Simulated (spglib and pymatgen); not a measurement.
**TaW in Cmmm**

Space group Cmmm (No. 65); a = 3.228 Å, b = 4.614 Å, c = 4.521 Å, α = β = γ = 90.00°

```json
[
 {"atom": "Ta", "site": "2a", "symmetry": "mmm", "x": "0.0000", "y": "0.0000", "z": "0.0000"},
 {"atom": "W", "site": "2c", "symmetry": "mmm", "x": "0.0000", "y": "0.5000", "z": "0.5000"}
]
```

Q: Expand the sites to the full conventional cell.

A: 4 atoms, in fractional coordinates:

```json
[
 {"atom": "Ta", "x": "0.0000", "y": "0.0000", "z": "0.0000"},
 {"atom": "Ta", "x": "0.5000", "y": "0.5000", "z": "0.0000"},
 {"atom": "W", "x": "0.0000", "y": "0.5000", "z": "0.5000"},
 {"atom": "W", "x": "0.5000", "y": "0.0000", "z": "0.5000"}
]
```

Coordinates from mp-1217811 of the Materials Project (computed, not measured). Analysis: spglib and pymatgen, 0.01 Å.
